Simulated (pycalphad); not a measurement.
CALPHAD calculation (pycalphad, COST 507 light-alloy database (1999)), 1 atm. The data set is of 1999 and partly superseded. The system is extrapolated from its subsystems; higher-order compounds may be missing. Amounts are mole fractions of atoms.

Q: Give the equilibrium state of Mg-4.76Al-1.51Cr-2.29Cu (at.%) at 1125 K.

A: LIQUID, fraction 0.980, with 4.3 Al, <0.01 Cr, 2.3 Cu at.%; BCC_A2, fraction 0.020, with 25.5 Al, 74.5 Cr, <0.01 Cu at.%.

Q: Give the equilibrium state of Mg-4.76Al-1.51Cr-2.29Cu (at.%) at 550 K.

A: HCP_A3, fraction 0.895, with 0.25 Al, <0.01 Cr, <0.01 Cu at.%; LAVES_C36, fraction 0.066, with 32.1 Al, <0.01 Cr, 34.6 Cu at.%; AL8CR5_L, fraction 0.039, with 61.5 Al, 38.5 Cr, no Cu at.%.

Database names, with the compositions (at.%) that they take in these runs: AL8CR5_L: Al 62 Cr 38; LAVES_C36: Cu 33-35 Al 32-34 Mg 33. BCC_A2 is bcc; HCP_A3 is hcp. An entry "none" or "no" means that the model of the phase leaves that element out.
